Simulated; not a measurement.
Input for the program: U-wB97M-V/def2-TZVPP on C2H2 (SMILES [C]=C), 2S+1 = 3, a spin state set in the input, which need not be the lowest.

Input for the program:
```yaml
crystal:
  periodic: [false, false, false]
  atoms:
    - {symbol: C, position_ang: [0.82885658, -0.00938001, 0.00008064]}
    - {symbol: C, position_ang: [-0.48007233, 0.00543289, -0.00004670]}
    - {symbol: H, position_ang: [-1.03579436, 0.94481994, -0.00062860]}
    - {symbol: H, position_ang: [-1.05691115, -0.92113719, 0.00042501]}
basis:
  gaussian:
    orbitals: def2-TZVPP
hamiltonian:
  xc: {name: wB97M-V}
magnetization: {spin_polarized: true, initial_magnetization: 2}
```

The head of its log:

```
WARN dft: RAYON_NUM_THREADS=1 ignored (pool sized by the plan → 1); use --threads N
Functional definition: wB97M-V
integrals: 0.02 GiB planned
478 factors; their error is unknown
integrals: 0.05 GiB planned
120 factors; integrals over basis functions are off by at most 1.2e-5 eV
mean field: 0.32 GiB planned
mean field evaluation 1: about -2097.9809 eV, gradient 2.0e1 eV
mean field evaluation 2: about -2098.8125 eV, gradient 1.6e1 eV
```

Problem. Predict the final total energy.

Solution. -77.1752 hartree.
